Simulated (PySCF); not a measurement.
Gas-phase reaction: TiF4 + 2 Br2 → TiBr4 + 4 F

Energies from PySCF, thermal terms from the rigid-rotor harmonic-oscillator model, ideal gas at 1 bar. † marks an energy on the PBE0/def2-TZVP geometry and frequencies; other levels use their own. MP2 and CCSD(T) freeze the core. 6-31G* has spherical d functions here. Open shells (unrestricted): F (multiplicity 2); the rest are closed-shell singlets. Spin-orbit splitting is ignored; it lowers the true energy and changes the entropy of F. B3LYP is the form with VWN-RPA correlation. Br: all electrons, no relativistic terms. MP2 isn't extrapolated to the basis-set limit. CCSD(T) isn't extrapolated to the basis-set limit. Warning, large T1 diagnostic: TiF4 (CCSD(T)/def2-SVP†).

MP2/def2-SVP† gives ΔH°(298 K) = 1185 kJ.

What do LDA/def2-TZVP†, CCSD(T)/def2-SVP†, B3LYP/6-31G* give?

LDA/def2-TZVP†: 1596 kJ; CCSD(T)/def2-SVP†: 1147 kJ; B3LYP/6-31G*: 1329 kJ. For scale, ΔH°(298 K) is 1185 kJ at this level, 1288 kJ at ωB97M-V/def2-TZVP†, and runs from 775 to 1596 kJ over the 18 levels computed.
